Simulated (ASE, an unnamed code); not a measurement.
One thermal frame of Si (diamond structure), cell Si64, with the crystal as the starting point [in the CHGNet run: it stayed crystalline; mean temperature 300 K (target 300 K); density 2.23 g/cm³, volume +5 % from the start crystal's], 300 K, computed in the unnamed code (plane waves, PAW) at several levels on the same positions and k-sampling (Γ only); no spin polarisation or spin-orbit coupling.

The frame comes from MD with CHGNet (ASE). The base level is PBE (cutoff 420 eV), whose static pressure on this k-sampling is -0.8 GPa. On the run's last frame a denser k-mesh moved the forces by 0.033 eV/Å rms, the static pressure by -0.64 GPa and the free energy by -102 meV/atom, which is about how far such values are converged. CHGNet's forces on these frames are only 0.50 times the DFT ones, so the atoms are displaced more than DFT's own dynamics would at this temperature. That check is the base level's. Differences between levels on one k-sampling err less than the absolute values. Cutoffs of the other levels: 500 eV for r2SCAN, the files' default (420 eV for most) otherwise. Volume per atom 20.95 Å³.

| level | static pressure less the base's (GPa) | rms force change from the base (eV/Å) | gap at the supercell's Γ (eV) | cost |
|---|---|---|---|---|
| PBE | 0 | 0 | 0.47 | (base) |
| r2SCAN | -1.3 | 0.04 | 0.64 | about 90 core-seconds (a rough figure) |
| PBEsol | -1.8 | 0.02 | 0.37 | around 18 core-seconds (rough) |
| LDA | -3.3 | 0.04 | 0.37 | very roughly 14 core-seconds |

The unnamed code is a first-principles code.
